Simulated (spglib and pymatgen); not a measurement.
Input:

```xyz
8
Lattice="5.5285 0.0000 0.0000 -2.7643 4.7878 0.0000 0.0000 0.0000 4.3971" Properties=species:S:1:pos:R:3 pbc="T T T"
Os     0.0000     1.5931     1.0993
Os     2.7643     3.1947     3.2978
Os     4.1489     0.7966     3.2978
Os    -1.3846     3.9913     1.0993
Os     1.3846     3.9913     1.0993
Os     1.3797     0.7966     3.2978
W      0.0000     3.1919     3.2978
W      2.7643     1.5959     1.0993
```

**Question.** Find the space group, the conventional cell and the occupied Wyckoff positions.

**Answer.** Hexagonal, point group 6/mmm, Pearson symbol hP8; the primitive cell holds 8 atoms. Sites, in one of the equivalent choices of origin:

Space group P6₃/mmc (No. 194); a = 5.5285 Å, b = 5.5285 Å, c = 4.3971 Å, α = 90.00°, β = 90.00°, γ = 120.00°

```csv
atom,site,symmetry,x,y,z
Os,6h,mm2,0.1664,0.3327,0.2500
W,2d,-6m2,0.6667,0.3333,0.2500
```

Coordinates from mp-1186374 of the Materials Project (computed, not measured). By spglib and pymatgen, symprec 0.01 Å.
